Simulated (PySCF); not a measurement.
Gas-phase reaction: Si2O2 + CO = Si2C + 3 O

Method: PySCF energies plus ideal-gas RRHO corrections (1 bar). † marks an energy on the PBE0/def2-TZVP geometry and frequencies; other levels use their own. MP2 and CCSD(T) freeze the core. 6-31G* has spherical d functions here. Open shells (unrestricted): O (multiplicity 3); the rest are closed-shell singlets. Spin-orbit splitting is ignored; it lowers the true energy and changes the entropy of O. B3LYP is the form with VWN-RPA correlation. Si2O2: computed as isolated molecules; such fragments, hydroxides, amides, oligomers or adducts are transient or little studied in the gas. MP2 isn't extrapolated to the basis-set limit. CCSD(T) isn't extrapolated to the basis-set limit. Warning, large T1 diagnostic: Si2C (CCSD(T)/def2-SVP†). Warning, point group unlike the PBE0 one: Si2C (B3LYP/6-31G*).

```json
[
 {"level": "B3LYP/6-31G*", "ΔH°(298 K), kJ": "1733"},
 {"level": "CCSD(T)/def2-SVP†", "ΔH°(298 K), kJ": "?"},
 {"level": "CCSD(T)/def2-TZVPP†", "ΔH°(298 K), kJ": "?"},
 {"level": "MP2/def2-SVP†", "ΔH°(298 K), kJ": "1748"},
 {"level": "PBE0/def2-QZVP†", "ΔH°(298 K), kJ": "?"},
 {"level": "LDA/def2-TZVP†", "ΔH°(298 K), kJ": "2123"},
 {"level": "ωB97M-V/def2-TZVP†", "ΔH°(298 K), kJ": "1849"}
]
```

Task: Complete the blanks.

Result: 
- CCSD(T)/def2-SVP†, ΔH°(298 K), kJ: 1658
- CCSD(T)/def2-TZVPP†, ΔH°(298 K), kJ: 1773
- PBE0/def2-QZVP†, ΔH°(298 K), kJ: 1781
